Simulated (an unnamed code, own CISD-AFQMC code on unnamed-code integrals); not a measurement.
ClFSi, SMILES `F[Si]Cl` (excited triplet) (charge 0, multiplicity 3). This triplet is an excited state, 2.72 eV above the relaxed singlet at the level composite: frozen-core CCSD(T) with HF/cc-pV5Z and the correlation energy extrapolated as X^-3 from cc-pVQZ and cc-pV5Z, plus CCSDT(Q) minus CCSD(T) in cc-pVDZ // PBE0-D3(BJ)/def2-TZVP (unnamed code).

Cartesian coordinates (Å):
SMILES: [Si](Cl)F
```xyz
3

F     -1.4519    -0.3722     0.0000
Si    -0.1963     0.6220     0.0000
Cl     1.6482    -0.2498     0.0000
```
Charge 0, spin multiplicity 3.

Frozen-core energies in cc-pVDZ from the unnamed code at a geometry from PBE0-D3(BJ)/def2-TZVP; the HF reference has <S^2> = 2.00 and the T1 diagnostic is 0.016.

```csv
level,energy (Ha)
HF,-847.87854
MP2,-848.25373
CCSD,-848.27273
```

### Question
Estimate the energies of CCSD(T), CCSDT, phaseless AFQMC, CISD trial (own CISD-AFQMC code on the unnamed code integrals; ±0.27 mHa) and CCSDT(Q), and give each level's difference from CCSDT(Q).

### Answer

```tsv
level	energy (Ha)	difference from CCSDT(Q) (mHa)
MP2	-848.25373	28.75
CCSD	-848.27273	9.75
CCSD(T)	-848.28077	1.70
CCSDT	-848.28157	0.91
phaseless AFQMC, CISD trial (own CISD-AFQMC code on the unnamed code integrals; ±0.27 mHa)	-848.28201	0.46
CCSDT(Q)	-848.28248	0.00
```
